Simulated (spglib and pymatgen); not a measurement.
# EuRh2 in Fd-3m

Space group Fd-3m, origin choice 1 (No. 227); a = 7.6118 Å, b = 7.6118 Å, c = 7.6118 Å, α = 90.00°, β = 90.00°, γ = 90.00°

| atom | site | symmetry | x | y | z |
|---|---|---|---|---|---|
| Eu | 8a | -43m | 0.0000 | 0.0000 | 0.0000 |
| Rh | 16d | .-3m | 0.6250 | 0.6250 | 0.6250 |

**Question.** How many optical modes are there at Γ, of which symmetry, and which show in IR and Raman spectra?

**Answer.** Point group m-3m, 6 atoms in the primitive cell, 18 modes. Γ = T2g + A2u + Eu + 3T1u + T2u. Acoustic: T1u. IR active: 2T1u. Raman active: T2g. Silent: A2u + Eu + T2u. (Labels as in phonopy's character tables, standard setting.)

Coordinates from mp-623827 of the Materials Project (computed, not measured). Analysis: spglib and pymatgen, 0.01 Å.
